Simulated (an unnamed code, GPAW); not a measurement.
# A Au chain with two B atoms in line: relaxation, then transmission at several levels, part 3 of 4

How well does a Au chain with two B atoms in line conduct once its atoms have relaxed, and how much do cheaper levels lose?

GPAW 26.7.0 and the unnamed code; unnamed-code plane waves; relaxation of the junction with the lead ends held; PAW set soft_1 (the session's first sound run).

So far, transmission at the Fermi level (one spin): step 3 (plane-wave reference (PBE)) 0.393. Also open channels of the lead at the Fermi level (one spin): step 3 1.

## 4. Double-zeta polarised basis

The script solves lead and junction separately, takes H and S in the orbital basis, and joins semi-infinite leads through their self-energies; the dzp basis is the working standard.

This step: GPAW LCAO, PAW setups; Landauer transmission from Green's functions with principal layers (ASE), zero bias (GPAW 26.7.0).

Contents of run.py:

```python
import json
import numpy as np
from ase import Atoms
from ase.transport.calculators import TransportCalculator
from gpaw import GPAW, FermiDirac
from gpaw.lcao.tools import get_lcao_hamiltonian
from scipy.linalg import eigh

# The junction with lead layers at both ends, along the third cell vector
device = Atoms(
    ['Au', 'Au', 'Au', 'Au', 'Au', 'Au', 'B', 'B', 'Au', 'Au', 'Au', 'Au', 'Au', 'Au'],
    positions=[
        [4.50000, 4.50000, 1.30000],
        [4.50000, 4.50000, 3.90000],
        [4.50000, 4.50000, 6.50000],
        [4.50000, 4.50000, 9.10000],
        [5.13590, 4.66223, 11.73729],
        [4.47383, 4.44113, 14.33316],
        [4.47683, 4.42194, 16.26919],
        [4.58103, 4.48896, 17.94090],
        [4.56582, 4.49717, 19.87700],
        [4.09641, 3.98305, 22.47351],
        [4.50000, 4.50000, 25.11000],
        [4.50000, 4.50000, 27.71000],
        [4.50000, 4.50000, 30.31000],
        [4.50000, 4.50000, 32.91000]],
    cell=[[9.0, 0.0, 0.0], [0.0, 9.0, 0.0], [0.0, 0.0, 34.21]],
    pbc=True)

# One principal layer of the lead: the first 3 atoms of the device
lead = Atoms(
    ['Au', 'Au', 'Au'],
    positions=[
        [4.50000, 4.50000, 1.30000],
        [4.50000, 4.50000, 3.90000],
        [4.50000, 4.50000, 6.50000]],
    cell=[[9.0, 0.0, 0.0], [0.0, 9.0, 0.0], [0.0, 0.0, 7.8]],
    pbc=True)

settings = dict(mode='lcao', basis='dzp', xc='PBE', h=0.2,
                occupations=FermiDirac(0.1), maxiter=250,
                mixer=dict(beta=0.1, nmaxold=8, weight=100.0),
                convergence=dict(density=0.0001))
energies = np.arange(-2, 2 + 1e-9, 0.025)
eta = 0.0001
n1, n2 = 1, 1
# k and -k transmit alike, so half of the mesh across the current serves
mesh = [(i, j) for i in range(n1) for j in range(n2) if (i, j) <= (-i % n1, -j % n2)]
weights = np.array([1 if (i, j) == (-i % n1, -j % n2) else 2 for i, j in mesh]) / (n1 * n2)

# [... helper functions left out ...]
fermi_lead = ground_state(lead, (1, 1, 15), 'lead.txt')
fermi_device = ground_state(device, (1, 1, 3), 'device.txt')
# [... loop over the mesh left out, but for ...]
        # Shift the lead onto the potential of the device's first layer
        shift = ((H[:, 0, 0] - H0[:, 0, 0]) / S0[0, 0]).real.mean()
# [...]
kT = 8.617333e-5 * 300
bias = [0.1, 0.2, 0.5, 1.0, 1.5, 2.0]
# [... integrals and printing left out ...]
```

The run is started by

```console
OMP_NUM_THREADS=1 OPENBLAS_NUM_THREADS=1 python run.py
```

Log:

```text
basis functions: device 206, principal layer 45
Fermi level: lead -4.6464 eV, device -4.3868 eV; lead shifted by -0.0057 eV
largest coupling past the next layer 2.46e-07 eV, largest misfit of the first layer 0.125 eV
  E-E_F (eV)   T (one spin)  [channel counts left out]
    -2.000    1.6582e-01
    -1.975    2.2006e-01
    -1.950    3.1376e-01
    -1.925    4.6931e-01
    -1.900    6.9554e-01
    -1.875    9.2252e-01
    -1.850    9.9916e-01
    -1.825    9.0156e-01
    -1.800    7.4674e-01
    -1.775    6.1064e-01
    -1.750    5.0800e-01
    -1.725    4.3292e-01
    -1.700    3.7730e-01
    -1.675    3.3494e-01
    -1.650    3.0162e-01
    -1.625    2.7461e-01
[...]
1.825    7.9557e-02
     1.850    8.0998e-02
     1.875    8.2483e-02
     1.900    8.4013e-02
     1.925    8.5588e-02
     1.950    8.7209e-02
     1.975    8.8877e-02
     2.000    9.0592e-02
conductance at 300 K: 0.38575 G0 a cell; thermopower -24.23 uV/K
current from the zero-bias T(E) at 0.1 V: 3.0566 uA
current from the zero-bias T(E) at 0.2 V: 6.4233 uA
current from the zero-bias T(E) at 0.5 V: 14.111 uA
current from the zero-bias T(E) at 1.0 V: 20.456 uA
current from the zero-bias T(E) at 1.5 V: 25.461 uA
current from the zero-bias T(E) at 2.0 V: 31.836 uA
```

Numbers from this step:

- conductance: 0.3858 G₀
- largest coupling past the next principal layer: 2.46e-7 eV
- largest misfit of the first principal layer: 0.1247 eV
- shift that aligns the lead: -0.005711 eV
- basis functions of the junction: 206
- basis functions of a principal layer: 45
- transmission at the Fermi level (one spin): 0.3603

One spin. Table of transmission, zone mean by energy, zero at the Fermi level:

```
energy (eV)  transmission, zone mean
     -2.000                    0.166
     -1.900                    0.696
     -1.850                    0.999
     -1.800                    0.747
     -1.700                    0.377
     -1.600                    0.252
     -1.500                    0.190
     -1.400                    0.156
     -1.300                    0.150
     -1.200                   0.0536
     -1.100                    0.295
     -1.075                    0.402
     -1.000                    0.133
     -0.900                    0.401
     -0.875                    0.407
     -0.800                    0.142
     -0.700                    0.208
     -0.600                    0.207
     -0.500                    0.233
     -0.400                    0.275
     -0.300                    0.347
     -0.250                    0.438
     -0.200                    0.402
     -0.100                    0.320
      0.000                    0.360
      0.100                    0.700
      0.125                    0.894
      0.200                   0.0479
      0.300                  0.00981
      0.400                   0.0289
      0.500                   0.0385
      0.600                   0.0434
      0.700                   0.0464
      0.800                   0.0489
      0.900                   0.0498
      1.000                   0.0516
      1.100                   0.0534
      1.200                   0.0556
      1.300                   0.0581
      1.400                   0.0610
      1.500                   0.0645
      1.600                   0.0684
      1.700                   0.0730
      1.800                   0.0782
      1.900                   0.0840
      2.000                   0.0906
```

Not self-consistent under bias; the bias window is split evenly. Current through one cell, from the zero-bias transmission against bias:

```
bias (V)  current through one cell, from the zero-bias transmission (μA)
   0.100                                                            3.06
   0.200                                                            6.42
   0.500                                                            14.1
   1.000                                                            20.5
   1.500                                                            25.5
   2.000                                                            31.8
```

Table of transmission of the three most open eigenchannels by energy, zero at the Fermi level:

```
energy (eV)  channel 1  channel 2  channel 3
     -2.000      0.163    0.00273     3.4e-6
     -1.900      0.692    0.00369     1.1e-5
     -1.800      0.741    0.00564     5.3e-4
     -1.700      0.367    0.00847    0.00196
     -1.600      0.235     0.0129    0.00383
     -1.500      0.164     0.0196    0.00614
     -1.400      0.114     0.0311     0.0107
     -1.300     0.0613     0.0602     0.0289
     -1.200     0.0526     6.6e-4     4.3e-4
     -1.100      0.284    0.00649    0.00454
     -1.000      0.123    0.00559    0.00459
     -0.900      0.395    0.00402    0.00217
     -0.800      0.120     0.0185    0.00363
     -0.700      0.205    0.00177    0.00132
     -0.600      0.205    0.00125    0.00120
     -0.500      0.230    0.00135     9.0e-4
     -0.400      0.273    0.00162     8.0e-4
     -0.300      0.344    0.00208     8.0e-4
     -0.200      0.400    0.00200     9.4e-7
     -0.100      0.320     2.6e-9          0
      0.000      0.360    1.5e-12          0
      0.100      0.700          0          0
      0.200     0.0479          0          0
      0.300    0.00981          0          0
      0.400     0.0289          0          0
      0.500     0.0385          0          0
      0.600     0.0434          0          0
      0.700     0.0464          0          0
      0.800     0.0489          0          0
      0.900     0.0498          0          0
      1.000     0.0516          0          0
      1.100     0.0534          0          0
      1.200     0.0556          0          0
      1.300     0.0581          0          0
      1.400     0.0610          0          0
      1.500     0.0645          0          0
      1.600     0.0684          0          0
      1.700     0.0730          0          0
      1.800     0.0782          0          0
      1.900     0.0840          0          0
      2.000     0.0906          0          0
```

At the Fermi level T is 0.360 against 0.393 in plane waves. Couplings past the next layer reach 2.5e-7 eV, small enough to drop; the matrix elements of the cell's first layer differ from the bulk lead's by up to 0.12 eV. That layer keeps its own values in the calculation, and only beyond it is the lead taken as perfect. The Fermi levels of lead and junction count from different zeros of potential, one for each periodic cell; with both set to zero, the small remaining shift is what aligns them. Without spin-orbit coupling, which is large for these atoms, channel counts and T are those of the scalar-relativistic bands. By hand: G = 0.3858 × 77.48 μS = 29.9 μS, a resistance of 33.5 kΩ; at 0.1 V a linear junction would pass 2.99 μA, and the integral over the bias window gives 3.06 μA.

## 5. Single-zeta polarised basis

The second zeta is dropped, the polarisation orbitals stay.

run.py: that of step 4 with these lines changed.

```diff
@@ -39,3 +39,3 @@
 
-settings = dict(mode='lcao', basis='dzp', xc='PBE', h=0.2,
+settings = dict(mode='lcao', basis='szp(dzp)', xc='PBE', h=0.2,
                 occupations=FermiDirac(0.1), maxiter=250,
```

Log:

```text
basis functions: device 126, principal layer 27
Fermi level: lead -4.4852 eV, device -4.3566 eV; lead shifted by -0.0113 eV
largest coupling past the next layer 2.47e-07 eV, largest misfit of the first layer 0.128 eV
  E-E_F (eV)   T (one spin)  [channel counts left out]
    -2.000    1.3506e-01
    -1.975    2.0370e-01
    -1.950    3.1618e-01
[...]
1.975    6.6207e-02
     2.000    6.7244e-02
conductance at 300 K: 0.40292 G0 a cell; thermopower -26.36 uV/K
current from the zero-bias T(E) at 0.1 V: 3.189 uA
current from the zero-bias T(E) at 0.2 V: 6.5092 uA
current from the zero-bias T(E) at 0.5 V: 12.883 uA
current from the zero-bias T(E) at 1.0 V: 19.431 uA
current from the zero-bias T(E) at 1.5 V: 24.321 uA
current from the zero-bias T(E) at 2.0 V: 29.286 uA
```

This step gave:

```yaml
conductance: 0.4029 G₀
largest_coupling_past_the_next_principal_layer: 2.47e-7 eV
largest_misfit_of_the_first_principal_layer: 0.1284 eV
shift_that_aligns_the_lead: -0.01130 eV
basis_functions_of_the_junction: 126
basis_functions_of_a_principal_layer: 27
transmission_at_the_fermi_level_one_spin: 0.3689
```

The conductance, 0.403 G₀, lies 4.4 % above that of the dzp run.

## 6. GPAW, sz: basis = "sz(dzp)"

One function for each valence shell of the setup, as for a first survey of a large system.

run.py: that of step 5 with these lines changed.

```diff
@@ -39,3 +39,3 @@
 
-settings = dict(mode='lcao', basis='szp(dzp)', xc='PBE', h=0.2,
+settings = dict(mode='lcao', basis='sz(dzp)', xc='PBE', h=0.2,
                 occupations=FermiDirac(0.1), maxiter=250,
```

Log:

```text
basis functions: device 80, principal layer 18
Fermi level: lead -4.4268 eV, device -4.3275 eV; lead shifted by -0.0136 eV
largest coupling past the next layer 2.47e-07 eV, largest misfit of the first layer 0.127 eV
  E-E_F (eV)   T (one spin)  channels
    -2.000    1.6405e-01    3.0000
    -1.975    2.4562e-01    3.0000
    -1.950    3.7478e-01    3.0000
[...]
1.975    5.6696e-02    1.0000
     2.000    5.7435e-02    1.0000
conductance at 300 K: 0.38028 G0 a cell; thermopower -31.39 uV/K
current from the zero-bias T(E) at 0.1 V: 3.0276 uA
current from the zero-bias T(E) at 0.2 V: 6.2741 uA
current from the zero-bias T(E) at 0.5 V: 12.35 uA
current from the zero-bias T(E) at 1.0 V: 18.486 uA
current from the zero-bias T(E) at 1.5 V: 23.232 uA
current from the zero-bias T(E) at 2.0 V: 28.238 uA
```

This step gave:

```
conductance                                 : 0.3803 G₀
largest misfit of the first principal layer : 0.1273 eV
shift that aligns the lead                  : -0.01362 eV
basis functions of the junction             : 80
basis functions of a principal layer        : 18
transmission at the Fermi level (one spin)  : 0.3426
```

One spin. Transmission, zone mean against energy, zero at the Fermi level:

energy (eV), transmission, zone mean and a bar:
```
   -2.000      0.164 #####
   -1.900      0.790 ########################
   -1.850      0.992 ##############################
   -1.800      0.781 ########################
   -1.700      0.449 ##############
   -1.600      0.318 ##########
   -1.500      0.242 #######
   -1.400      0.189 ######
   -1.300      0.156 #####
   -1.200      0.139 ####
   -1.100      0.141 ####
   -1.000      0.329 ##########
   -0.975      0.472 ##############
   -0.900      0.114 ###
   -0.800      0.169 #####
   -0.725      0.378 ###########
   -0.700      0.097 ###
   -0.600      0.208 ######
   -0.500      0.242 #######
   -0.400      0.272 ########
   -0.300      0.320 ##########
   -0.200      0.355 ###########
   -0.100      0.333 ##########
    0.000      0.343 ##########
    0.100      0.913 ############################
    0.200      0.000 
    0.300      0.020 #
    0.400      0.033 #
    0.500      0.038 #
    0.600      0.041 #
    0.700      0.042 #
    0.800      0.042 #
    0.900      0.042 #
    1.000      0.043 #
    1.100      0.043 #
    1.200      0.044 #
    1.300      0.045 #
    1.400      0.046 #
    1.500      0.047 #
    1.600      0.048 #
    1.700      0.050 ##
    1.800      0.052 ##
    1.900      0.055 ##
    2.000      0.057 ##
```

The conductance, 0.380 G₀, lies 1.4 % below that of the dzp run.

## 7. RPBE in the dzp basis: xc = "RPBE"

Back in the dzp basis, the functional changes from PBE to RPBE, to set the spread between functionals beside that between bases.

run.py: that of step 6 with these lines changed.

```diff
@@ -39,3 +39,3 @@
 
-settings = dict(mode='lcao', basis='sz(dzp)', xc='PBE', h=0.2,
+settings = dict(mode='lcao', basis='dzp', xc='RPBE', h=0.2,
                 occupations=FermiDirac(0.1), maxiter=250,
```

Log:

```text
basis functions: device 206, principal layer 45
Fermi level: lead -4.5144 eV, device -4.2608 eV; lead shifted by -0.0025 eV
largest coupling past the next layer 2.64e-07 eV, largest misfit of the first layer 0.121 eV
  E-E_F (eV)   T (one spin)  [channel counts left out]
    -2.000    1.5602e-01
    -1.975    2.0744e-01
    -1.950    2.9708e-01
[...]
1.975    9.1027e-02
     2.000    9.2798e-02
conductance at 300 K: 0.4068 G0 a cell; thermopower -24.74 uV/K
current from the zero-bias T(E) at 0.1 V: 3.2217 uA
current from the zero-bias T(E) at 0.2 V: 6.7527 uA
current from the zero-bias T(E) at 0.5 V: 14.595 uA
current from the zero-bias T(E) at 1.0 V: 20.966 uA
current from the zero-bias T(E) at 1.5 V: 26.223 uA
current from the zero-bias T(E) at 2.0 V: 33.674 uA
```

This step gave:

- conductance: 0.4068 G₀
- largest coupling past the next principal layer: 2.64e-7 eV
- largest misfit of the first principal layer: 0.1213 eV
- shift that aligns the lead: -0.002475 eV
- basis functions of the junction: 206
- basis functions of a principal layer: 45
- transmission at the Fermi level (one spin): 0.3801

One spin. Transmission, zone mean against energy, zero at the Fermi level:

```
energy (eV)  transmission, zone mean
     -2.000                    0.156
     -1.900                    0.674
     -1.850                     1.00
     -1.800                    0.750
     -1.700                    0.375
     -1.600                    0.249
     -1.500                    0.186
     -1.400                    0.154
     -1.300                    0.126
     -1.200                   0.0562
     -1.100                    0.394
     -1.000                    0.125
     -0.900                    0.426
     -0.825                    0.649
     -0.800                    0.273
     -0.700                    0.221
     -0.600                    0.211
     -0.500                    0.232
     -0.400                    0.273
     -0.300                    0.348
     -0.250                    0.432
     -0.200                    0.408
     -0.100                    0.334
      0.000                    0.380
      0.100                    0.741
      0.125                    0.920
      0.200                   0.0378
      0.300                   0.0117
      0.400                   0.0313
      0.500                   0.0409
      0.600                   0.0457
      0.700                   0.0485
      0.800                   0.0505
      0.900                   0.0516
      1.000                   0.0533
      1.100                   0.0551
      1.200                   0.0572
      1.300                   0.0597
      1.400                   0.0626
      1.500                   0.0661
      1.600                   0.0701
      1.700                   0.0747
      1.800                   0.0800
      1.900                   0.0860
      2.000                   0.0928
```

The conductance, 0.407 G₀, lies 5.5 % above that of the dzp run.

## 8. The structure as built: geometry = "as built"

The dzp basis with PBE on the structure as first built shows what the relaxation was worth.

run.py: that of step 7 with these lines changed.

```diff
@@ -16,8 +16,8 @@
         [4.50000, 4.50000, 9.10000],
-        [5.13590, 4.66223, 11.73729],
-        [4.47383, 4.44113, 14.33316],
-        [4.47683, 4.42194, 16.26919],
-        [4.58103, 4.48896, 17.94090],
-        [4.56582, 4.49717, 19.87700],
-        [4.09641, 3.98305, 22.47351],
+        [4.50000, 4.50000, 11.70000],
+        [4.50000, 4.50000, 14.30000],
+        [4.50000, 4.50000, 16.33000],
+        [4.50000, 4.50000, 17.88000],
+        [4.50000, 4.50000, 19.91000],
+        [4.50000, 4.50000, 22.51000],
         [4.50000, 4.50000, 25.11000],
@@ -39,3 +39,3 @@
 
-settings = dict(mode='lcao', basis='dzp', xc='RPBE', h=0.2,
+settings = dict(mode='lcao', basis='dzp', xc='PBE', h=0.2,
                 occupations=FermiDirac(0.1), maxiter=250,
```

Log:

```text
basis functions: device 206, principal layer 45
Fermi level: lead -4.6464 eV, device -4.4889 eV; lead shifted by -0.0063 eV
largest coupling past the next layer 2.46e-07 eV, largest misfit of the first layer 0.113 eV
  E-E_F (eV)   T (one spin)  [channel counts left out]
    -2.000    2.6032e-01
    -1.975    3.1119e-01
    -1.950    3.9731e-01
[...]
1.975    9.1901e-02
     2.000    9.1675e-02
conductance at 300 K: 0.26058 G0 a cell; thermopower 10.28 uV/K
current from the zero-bias T(E) at 0.1 V: 2.0224 uA
current from the zero-bias T(E) at 0.2 V: 4.0734 uA
current from the zero-bias T(E) at 0.5 V: 10.676 uA
current from the zero-bias T(E) at 1.0 V: 20.495 uA
current from the zero-bias T(E) at 1.5 V: 26.808 uA
current from the zero-bias T(E) at 2.0 V: 34.477 uA
```

This step gave:

```yaml
conductance: 0.2606 G₀
largest_coupling_past_the_next_principal_layer: 2.46e-7 eV
largest_misfit_of_the_first_principal_layer: 0.1127 eV
shift_that_aligns_the_lead: -0.006348 eV
transmission_at_the_fermi_level_one_spin: 0.2598
```

One spin. The transmission, zone mean by energy, zero at the Fermi level:

```
energy (eV)  transmission, zone mean
     -2.000                    0.260
     -1.900                    0.845
     -1.875                    0.985
     -1.800                   0.0673
     -1.700                   0.0282
     -1.600                    0.562
     -1.500                    0.101
     -1.400                   0.0989
     -1.300                    0.104
     -1.200                    0.109
     -1.100                    0.409
     -1.050                    0.474
     -1.000                    0.455
     -0.900                    0.289
     -0.800                    0.186
     -0.700                    0.160
     -0.600                    0.182
     -0.500                    0.245
     -0.400                    0.330
     -0.300                    0.400
     -0.275                    0.410
     -0.200                    0.385
     -0.100                    0.295
      0.000                    0.260
      0.100                    0.228
      0.200                    0.201
      0.300                    0.180
      0.400                    0.163
      0.500                    0.150
      0.600                    0.139
      0.700                    0.131
      0.800                    0.126
      0.900                    0.117
      1.000                    0.112
      1.100                    0.108
      1.200                    0.105
      1.300                    0.102
      1.400                   0.0998
      1.500                   0.0978
      1.600                   0.0962
      1.700                   0.0949
      1.800                   0.0937
      1.900                   0.0926
      2.000                   0.0917
```

The conductance, 0.261 G₀, lies 32 % below that of the dzp run.

(Continued in part 4 of 4.)

[Logs are printed without paths, hosts, clocks, repeated set-up lines and the standing remarks that a program may print on its own settings, such as how far it seeks lower states.]

[Hosts, paths, dates, database ids (printed as entryN), source tags and the programs' standing remarks are cut or masked in the printed files.]
